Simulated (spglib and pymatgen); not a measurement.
LiVMoO$_{6}$ structure problem

Space group Cm (No. 8); a = 9.465 Å, b = 3.718 Å, c = 6.782 Å, α = 90.00°, β = 112.32°, γ = 90.00°

```
atom  site  symmetry       x       y       z
----  ----  --------  ------  ------  ------
Li      2a         m  0.0086  0.0000  0.0179
V       2a         m  0.3107  0.5000  0.3443
Mo      2a         m  0.1830  0.0000  0.6410
O       2a         m  0.1897  0.5000  0.5593
O       2a         m  0.3036  0.0000  0.4288
O       2a         m  0.4762  0.5000  0.2978
O       2a         m  0.0239  0.0000  0.7172
O       2a         m  0.1666  0.5000  0.1101
O       2a         m  0.3377  0.0000  0.8837
```

Task: Which lines does a powder of this crystal give with Cu Kα1 radiation (λ = 1.54056 Å)?

Result: Simulated powder pattern, Cu Kα1, λ = 1.54056 Å (kinematic, ideal powder, no thermal factors, no anomalous dispersion; the 30 strongest lines at most, above 1 %, up to 2θ = 90°):

| 2θ (°) | d (Å) | I/Imax (%) | hkl |
|---|---|---|---|
| 14.10 | 6.274 | 100 | (001) |
| 19.82 | 4.475 | 9.1 | (-2 0 1) |
| 20.27 | 4.378 | 51 | (200) |
| 26.01 | 3.422 | 27 | (110) |
| 27.76 | 3.211 | 94 | (-1 1 1) |
| 27.98 | 3.186 | 35 | (-2 0 2) |
| 28.43 | 3.137 | 5.5 | (002) |
| 28.94 | 3.083 | 38 | (201) |
| 31.56 | 2.833 | 21 | (111) |
| 37.45 | 2.400 | 17 | (-3 1 1) |
| 38.02 | 2.365 | 5.3 | (-4 0 1) |
| 40.27 | 2.238 | 25 | (-4 0 2) |
| 41.25 | 2.187 | 17 | (202) |
| 41.82 | 2.158 | 20 | (112) |
| 43.22 | 2.091 | 9.8 | (003) |
| 48.96 | 1.859 | 26 | (020)+(401) |
| 49.37 | 1.844 | 11 | (-3 1 3) |
| 51.21 | 1.782 | 6.5 | (021) |
| 53.51 | 1.711 | 6.7 | (220) |
| 54.68 | 1.677 | 9.2 | (113) |
| 57.33 | 1.606 | 8.5 | (-2 2 2) |
| 57.87 | 1.592 | 9.8 | (221) |
| 58.18 | 1.584 | 6.0 | (510) |
| 59.26 | 1.558 | 5.5 | (-6 0 1) |
| 59.87 | 1.544 | 16 | (-5 1 3) |
| 60.70 | 1.524 | 6.8 | (-3 1 4) |
| 61.19 | 1.514 | 6.0 | (-1 1 4) |
| 65.19 | 1.430 | 10 | (-4 2 2) |
| 65.89 | 1.416 | 6.4 | (222) |
| 89.38 | 1.095 | 5.4 | (-6 2 4)+(711) |

Structure: Materials Project mp-1222368, relaxed with DFT. By spglib and pymatgen, symprec 0.01 Å.
